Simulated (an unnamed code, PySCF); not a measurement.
This triplet is an excited state, 1.16 eV above the relaxed singlet at the level frozen-core CCSD(T)/cc-pVDZ // B3LYP-D3(BJ)/def2-TZVP (unnamed code).

B3LYP has the VWN-RPA correlation part, as in Gaussian. 

**C₂H₆Ge, SMILES `[CH3][Ge][CH3]` (excited triplet) (charge 0, multiplicity 3)**

Calculation: B3LYP-D3(BJ)/def2-TZVP run with PySCF.

```json
{
  "highest_occupied_spin_orbital": "-4.16 eV",
  "dipole_moment": "0.81 D",
  "total_energy": "-2156.8411 Ha",
  "cost": "around 2.1 core-minutes (rough)"
}
```

Bonded distances (Å): C1–Ge2 2.003, C1–H4 1.088, C1–H5 1.090, C1–H6 1.090, Ge2–C3 2.003, C3–H7 1.090, C3–H8 1.088, C3–H9 1.090. Bond angles (°): Ge2–C1–H4 109.3, Ge2–C1–H5 109.1, Ge2–C1–H6 109.2, H4–C1–H5 109.4, H4–C1–H6 109.4, H5–C1–H6 110.3, C1–Ge2–C3 117.6, Ge2–C3–H7 109.1, Ge2–C3–H8 109.3, Ge2–C3–H9 109.2, H7–C3–H8 109.4, H7–C3–H9 110.3, H8–C3–H9 109.4.
Charge 0, spin multiplicity 3.
